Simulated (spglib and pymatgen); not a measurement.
```cif
data_O28Sn8Sr12
_chemical_formula_sum 'Sr12 Sn8 O28'
_space_group_name_H-M_alt 'Cmcm'
_space_group_IT_number 63
_space_group_name_Hall '-C 2c 2'
_cell_length_a 20.57917
_cell_length_b 5.80534
_cell_length_c 5.72920
_cell_angle_alpha 90.000
_cell_angle_beta 90.000
_cell_angle_gamma 90.000
loop_
_space_group_symop_operation_xyz
  'x, y, z'
  '-x, -y, -z'
  '-x, -y, z+1/2'
  'x, y, -z+1/2'
  'x, -y, -z'
  '-x, y, z'
  '-x, y, -z+1/2'
  'x, -y, z+1/2'
  'x+1/2, y+1/2, z'
  '-x+1/2, -y+1/2, -z'
  '-x+1/2, -y+1/2, z+1/2'
  'x+1/2, y+1/2, -z+1/2'
  'x+1/2, -y+1/2, -z'
  '-x+1/2, y+1/2, z'
  '-x+1/2, y+1/2, -z+1/2'
  'x+1/2, -y+1/2, z+1/2'
loop_
_atom_site_label
_atom_site_type_symbol
_atom_site_symmetry_multiplicity
_atom_site_Wyckoff_symbol
_atom_site_fract_x
_atom_site_fract_y
_atom_site_fract_z
_atom_site_occupancy
Sr1 Sr 4 c 0.00000 0.24671 0.75000 1
Sr2 Sr 8 g 0.31323 0.26066 0.25000 1
Sn1 Sn 8 g 0.09842 0.25103 0.25000 1
O1 O 8 e 0.08400 0.00000 0.00000 1
O2 O 8 e 0.38970 0.00000 0.00000 1
O3 O 8 g 0.19694 0.19616 0.25000 1
O4 O 4 c 0.00000 0.31671 0.25000 1
```

Problem. Decompose the zone-centre vibrations into irreducible representations and say which are IR or Raman active.

Solution. Point group mmm, 24 atoms in the primitive cell, 72 modes. Γ = 10Ag + 12B1g + 7B2g + 7B3g + 5Au + 9B1u + 12B2u + 10B3u. Acoustic: B1u + B2u + B3u. IR active: 8B1u + 11B2u + 9B3u. Raman active: 10Ag + 12B1g + 7B2g + 7B3g. Silent: 5Au. (Labels as in phonopy's character tables, standard setting.)

Problem. Which tensor components does the point group allow?

Solution. 
* **Point group**: mmm
* **Centre of inversion**: yes
* **Chiral (Sohncke) group**: no
* **Spontaneous polarisation**: forbidden
* **Dielectric tensor**: 3 independent; non-zero ε11, ε22, ε33
* **Piezoelectric tensor**: all zero
* **Elastic tensor**: 9 independent; non-zero C11, C12, C13, C22, C23, C33, C44, C55, C66

(Cartesian frame: a along x, b in the xy plane; Voigt indices.)

The structure is the DFT-relaxed one (GGA, GGA+U or r2SCAN) of Materials Project entry mp-17743. (spglib and pymatgen; tolerance 0.01 Å.)
